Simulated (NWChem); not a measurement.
```csv
,SMILES,formula,geometry optimised at
A,O=C[Si@H]1N=CO1,C2H3NO2Si,PBE0/def2-SVP
B,C1C(O[SiH2]N=1)=O,C2H3NO2Si,PBE0/def2-SVP
C,C[SiH2]OC#N,C2H5NOSi,B3LYP/6-31G* (spherical d)
D,C1[SiH2]OCN=1,C2H5NOSi,B3LYP/6-31G* (spherical d)
```

Rank by dipole moment, lowest first, as NWChem gives it at Hartree-Fock/def2-SVP. Flexible species stand in one conformer each, which need not be the lowest.

D (1.33 D), A (1.82 D), B (2.88 D), C (5.05 D)
